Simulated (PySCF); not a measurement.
Gas-phase reaction: H2Te + 3 F2 → TeF6 + 2 H

Method: PySCF energies plus ideal-gas RRHO corrections (1 bar). † marks an energy on the PBE0/def2-TZVP geometry and frequencies. Open shells (unrestricted): H (multiplicity 2); the rest are closed-shell singlets. Te: scalar-relativistic def2 core potential, no spin-orbit coupling. The harmonic model lacks anharmonicity and excited electronic states, which grow with temperature; levels with a mode under 35 cm⁻¹ are left out.

ΔH° and ΔS° at 298 K: BLYP/def2-TZVP† -895 kJ, -268 J/K; HF/def2-TZVP† -1159 kJ, -268 J/K; PBE/def2-TZVP† -960 kJ, -268 J/K; PBE0/def2-QZVP† -1054 kJ, -268 J/K; ωB97X-V/def2-TZVP† -1028 kJ, -268 J/K.

Question: With the heat capacities included, give log10 K (1 bar) at 500, 800, 1200, 1800, 2000 K from BLYP/def2-TZVP†, HF/def2-TZVP†, PBE/def2-TZVP†, PBE0/def2-QZVP†, ωB97X-V/def2-TZVP†.

Answer: 
```csv
T (K),BLYP/def2-TZVP†,HF/def2-TZVP†,PBE/def2-TZVP†,PBE0/def2-QZVP†,ωB97X-V/def2-TZVP†
500,79.7,107.4,86.6,96.3,93.6
800,45.2,62.5,49.5,55.6,53.9
1200,26.3,37.8,29.2,33.2,32.1
1800,14.0,21.7,15.9,18.6,17.8
2000,11.6,18.5,13.3,15.7,15.0
```
